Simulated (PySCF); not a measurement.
Input for PySCF: R-MP2/6-31G* on CH4 (SMILES C).

```python
from pyscf import gto, scf, dft, mp
from pyscf.data.elements import chemcore

mol = gto.M(
    atom='''
    C    -0.02375127    0.08596840    0.25668292
    H     0.55077400    0.99697045    0.42465602
    H    -0.02841226   -0.51652915    1.16365932
    H    -1.04657232    0.35039658   -0.01038878
    H     0.42698342   -0.47678037   -0.56030286
    ''',
    basis='6-31g*',
    cart=True,
    charge=0, spin=0, verbose=3, max_memory=1800)
mf = scf.RHF(mol)
mf.conv_tol = 1e-8
mf.max_cycle = 100
mf.kernel()
if not mf.converged:
    mf = mf.newton().run(mf.mo_coeff, mf.mo_occ)
pt = mp.MP2(mf, frozen=chemcore(mol)).run()
```

It printed:

```
converged SCF energy = -40.1950670691208
E(RMP2) = -40.3325437801741  E_corr = -0.137476711053281
E(SCS-RMP2) = -40.3365775349364  E_corr = -0.141510465815608
```

The calculation finished and met its thresholds.

Cost: about 0.23 core-seconds (a rough figure).
